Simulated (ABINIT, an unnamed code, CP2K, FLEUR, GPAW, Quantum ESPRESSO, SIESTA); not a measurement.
# One structure in several programs: V3Re (P1, 4 atoms in the cell)

Self-consistent single point, at a second geometry (lattice scaled by 0.98). First geometry:

```yaml
crystal:
  lattice:
    - [0.00000, 3.00145, 3.00145]
    - [3.00145, 0.00000, 3.00145]
    - [3.00145, 3.00145, 0.00000]
  atoms:
    - { symbol: V, position: [0.76781, 0.74881, 0.74758] }
    - { symbol: V, position: [0.25730, 0.24710, 0.25073] }
    - { symbol: V, position: [0.98491, 0.99468, 0.99541] }
    - { symbol: Re, position: [0.48998, 0.50941, 0.50629] }
```

Shared settings, as the unnamed code writes them: kpoints.mp_grid.grid = 5 5 5; scf.occupations.method = gaussian; scf.occupations.width = 0.1 eV. Potentials and cutoffs stand in the table.

| code | model | ΔF from the first geometry (meV/atom) | pressure (GPa) | largest force (eV/Å) | cutoff |
|---|---|---|---|---|---|
| FLEUR | LDA (Perdew-Zunger), all-electron FLAPW (FLEUR), scalar-relativistic valence | – | – | 1.403 | Kmax 3.6 1/bohr |
| SIESTA | LDA PW92, numerical atomic orbitals DZP, PseudoDojo LDA standard norm-conserving potentials (rewritten from UPF to PSML) | -31.6 | 1.78 | 1.449 | grid 400 Ry |
| ABINIT | LDA (PW92), PAW (JTH v2.0 LDA PAW) | -11.6 | 5.71 | 1.375 | 30 Ha |
| Quantum ESPRESSO | LDA (PW92), PseudoDojo standard norm-conserving (LDA) pseudopotentials | -15.6 | 4.98 | 1.360 | 85 Ry |
| GPAW | LDA (Perdew-Wang 92), GPAW PAW datasets LDA (gpaw-data 1.0.1) | -13.4 | 5.44 | 1.363 | 800 eV |
| CP2K | LDA (Pade form), GPW, DZVP-MOLOPT-SR-GTH basis, GTH-PADE potentials (GTH_POTENTIALS) | -82.9 | -10.19 | 1.370 | grid 600 Ry |
| unnamed code | LDA (PW92), PAW files made with PBE | -14.8 | 5.01 | 1.355 | default |

Size of the force on each atom (eV/Å): Sizes of forces hide their directions.

```json
[
 {"code": "FLEUR", "V1": "1.378", "V2": "0.705", "V3": "1.403", "Re4": "1.147"},
 {"code": "SIESTA", "V1": "1.399", "V2": "0.703", "V3": "1.449", "Re4": "1.166"},
 {"code": "ABINIT", "V1": "1.341", "V2": "0.674", "V3": "1.375", "Re4": "1.112"},
 {"code": "Quantum ESPRESSO", "V1": "1.320", "V2": "0.665", "V3": "1.360", "Re4": "1.096"},
 {"code": "GPAW", "V1": "1.311", "V2": "0.659", "V3": "1.363", "Re4": "1.079"},
 {"code": "CP2K", "V1": "1.256", "V2": "0.598", "V3": "1.370", "Re4": "0.928"},
 {"code": "unnamed code", "V1": "1.318", "V2": "0.666", "V3": "1.355", "Re4": "1.096"}
]
```

A dash marks a value that a program does not give, or that is left out as unsure.

On the unnamed code's run: spin-orbit coupling is off. Spin polarisation is off.

The spread over the programs that give each value: ΔF from the first geometry within 71.3 meV/atom; pressure within 15.90 GPa; largest force within 0.094 eV/Å.

SIESTA and CP2K use small atom-centred bases, whose incompleteness enters pressures, forces and empty levels differently from a plane-wave cutoff. FLEUR treats all electrons, but the usual bases taken here (sphere radii, linearisation, local orbitals, empty states) were not tested for convergence, so the values are no reference for the others. The unnamed code's pressure is given at a fixed set of plane waves, as the other plane-wave codes print theirs; with its correction for the finite basis it is 5.15 GPa. In the pressure, SIESTA (by 3.44) and CP2K (by 15.42) lie more than 1 GPa from the median of the plane-wave programs. In the force vectors, SIESTA (by 0.088) and CP2K (by 0.171) lie more than 0.08 eV/Å from the median of the plane-wave programs.

The starting cell comes from a database of computed structures (which also holds hypothetical and non-ambient phases and stackings), without a prior relaxation at this level. Its atoms were displaced at random from the sites of space group no. 225. For this run, on top of that: lattice scaled by 0.98.

Keys are those of the unnamed code.
